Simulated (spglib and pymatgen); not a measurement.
CsCa(NO2)3: a form to analyse

```yaml
crystal:
  lattice:
    - [3.95569, 2.28382, 3.25141]
    - [-3.95569, 2.28382, 3.25141]
    - [0.00000, -4.56764, 3.25141]
  atoms:
    - { symbol: Cs, position: [0.99984, 0.99984, 0.99984] }
    - { symbol: Ca, position: [0.46756, 0.46756, 0.46756] }
    - { symbol: N, position: [0.51699, 0.48973, 0.93068] }
    - { symbol: N, position: [0.93068, 0.51699, 0.48973] }
    - { symbol: N, position: [0.48973, 0.93068, 0.51699] }
    - { symbol: O, position: [0.05524, 0.51946, 0.67804] }
    - { symbol: O, position: [0.67804, 0.05524, 0.51946] }
    - { symbol: O, position: [0.51946, 0.67804, 0.05524] }
    - { symbol: O, position: [0.29580, 0.04991, 0.50827] }
    - { symbol: O, position: [0.50827, 0.29580, 0.04991] }
    - { symbol: O, position: [0.04991, 0.50827, 0.29580] }
```

Question: Convert this structure to an XYZ file.

Answer: 
```xyz
11
Lattice="3.9557 2.2838 3.2514 -3.9557 2.2838 3.2514 0.0000 -4.5676 3.2514" Properties=species:S:1:pos:R:3 pbc="T T T"
Cs     0.0000     0.0000     9.7527
Ca     0.0000     0.0000     4.5607
N      0.1078    -1.9518     6.2993
N      1.6364     1.0693     6.2993
N     -1.7443     0.8825     6.2993
O     -1.8363    -1.7845     4.0732
O      2.4636    -0.6980     4.0732
O     -0.6273     2.4826     4.0732
O      0.9727    -1.5321     2.7766
O      0.8405     1.6084     2.7766
O     -1.8131    -0.0763     2.7766
```

The structure is the DFT-relaxed one (GGA, GGA+U or r2SCAN) of Materials Project entry mp-757826. Worked out with spglib and pymatgen to 0.01 Å.
